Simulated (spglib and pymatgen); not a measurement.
**HoCoRu: a form to analyse**

```cif
data_Co4Ho4Ru4
_chemical_formula_sum 'Ho4 Co4 Ru4'
_space_group_name_H-M_alt 'Imma'
_space_group_IT_number 74
_space_group_name_Hall '-I 2b 2'
_cell_length_a 5.04116
_cell_length_b 5.06191
_cell_length_c 7.74861
_cell_angle_alpha 90.000
_cell_angle_beta 90.000
_cell_angle_gamma 90.000
loop_
_atom_site_label
_atom_site_type_symbol
_atom_site_symmetry_multiplicity
_atom_site_Wyckoff_symbol
_atom_site_fract_x
_atom_site_fract_y
_atom_site_fract_z
_atom_site_occupancy
Ho1 Ho 4 e 0.00000 0.25000 0.62799 1
Co1 Co 4 c 0.25000 0.25000 0.25000 1
Ru1 Ru 4 a 0.00000 0.00000 0.00000 1
```

Problem. Compute the powder pattern for Cu Kα radiation (λ = 1.54184 Å).

Solution. Simulated powder pattern, Cu Kα, λ = 1.54184 Å (kinematic, ideal powder, no thermal factors, no anomalous dispersion; the 30 strongest lines at most, above 1 %, up to 2θ = 90°):

```tsv
2θ (°)	d (Å)	I/Imax (%)	hkl
20.96	4.238	18	(011)
34.14	2.626	98	(112)
35.47	2.531	12	(020)
35.62	2.521	34	(200)
39.16	2.301	37	(013)
39.19	2.299	64	(103)
41.59	2.171	100	(121)
41.69	2.166	69	(211)
42.67	2.119	29	(022)
42.80	2.113	24	(202)
60.15	1.538	15	(024)
60.25	1.536	5.5	(204)
62.70	1.482	11	(015)
62.72	1.481	13	(105)
62.84	1.479	17	(132)
63.03	1.475	17	(312)
66.15	1.413	7.6	(033)
66.37	1.409	13	(303)
67.94	1.380	16	(231)
68.06	1.378	23	(321)
71.90	1.313	44	(224)
75.06	1.265	9.7	(040)
75.43	1.260	9.5	(400)
78.81	1.214	8.9	(116)
84.98	1.141	4.6	(035)
85.17	1.139	5.8	(305)
85.28	1.138	7.5	(332)
85.95	1.131	5.9	(240)
88.12	1.109	13	(143)
88.45	1.105	7.0	(413)
```

The structure is the DFT-relaxed one (GGA, GGA+U or r2SCAN) of Materials Project entry mp-1223854. Analysis: spglib and pymatgen, 0.01 Å.
